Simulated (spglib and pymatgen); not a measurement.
This cell was written in a non-standard basis with a shifted origin.

```xyz
12
Lattice="5.4065 0.0000 -8.9141 0.0000 0.0000 8.9141 8.1098 -4.6822 0.0000" Properties=species:S:1:pos:R:3 pbc="T T T"
Ca     6.7333    -2.8618     2.0598
Ca     9.4365    -4.4226    -2.3973
Ca     9.4365    -4.4226     0.9001
Ca     6.7333    -2.8618     5.3571
Pt     5.3997    -2.0919    -0.7486
Pt     4.0300    -1.3011     5.9370
Pt     8.0669    -2.0919    -0.7486
Pt     4.0300    -1.3011     1.4799
Pt     5.3997    -0.5103    -5.2057
Pt    12.1398    -4.4017    -0.7486
Pt     2.6604    -0.5103     3.7085
Pt     9.4365    -2.8826    -5.2057
```

Problem. What is the symmetry of this crystal? Give space group, standard cell and sites.

Solution. Hexagonal, point group 6/mmm, Pearson symbol hP12; the primitive cell holds 12 atoms. Sites, in one of the equivalent choices of origin:

Space group P6₃/mmc (No. 194); a = b = 5.4065 Å, c = 8.9141 Å, α = β = 90.00°, γ = 120.00°

| atom | site | symmetry | x | y | z |
|---|---|---|---|---|---|
| Ca | 4f | 3m. | 0.3333 | 0.6667 | 0.0651 |
| Pt | 2a | -3m. | 0.0000 | 0.0000 | 0.0000 |
| Pt | 6h | mm2 | 0.3378 | 0.1689 | 0.2500 |

Structure: Materials Project mp-1103211, relaxed with DFT. Worked out with spglib and pymatgen to 0.01 Å.
